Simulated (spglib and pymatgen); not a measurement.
**ErSnIr in P-62m**

Space group P-62m (No. 189); a = b = 7.419 Å, c = 3.901 Å, α = β = 90.00°, γ = 120.00°

```json
[
 {"atom": "Er", "site": "3g", "symmetry": "m2m", "x": "0.4052", "y": "0.4052", "z": "0.5000"},
 {"atom": "Sn", "site": "3f", "symmetry": "m2m", "x": "0.0000", "y": "0.2606", "z": "0.0000"},
 {"atom": "Ir", "site": "2c", "symmetry": "-6..", "x": "0.3333", "y": "0.6667", "z": "0.0000"},
 {"atom": "Ir", "site": "1b", "symmetry": "-62m", "x": "0.0000", "y": "0.0000", "z": "0.5000"}
]
```

Question: How many optical modes are there at Γ, of which symmetry, and which show in IR and Raman spectra?

Answer: Point group -6m2, 9 atoms in the primitive cell, 27 modes. Γ = 2A1' + 2A2' + 7E' + A1'' + 4A2'' + 2E''. Acoustic: E' + A2''. IR active: 6E' + 3A2''. Raman active: 2A1' + 6E' + 2E''. Silent: 2A2' + A1''. (Labels as in phonopy's character tables, standard setting.)

The structure is the DFT-relaxed one (GGA, GGA+U or r2SCAN) of Materials Project entry mp-1078876. Analysis: spglib and pymatgen, 0.01 Å.
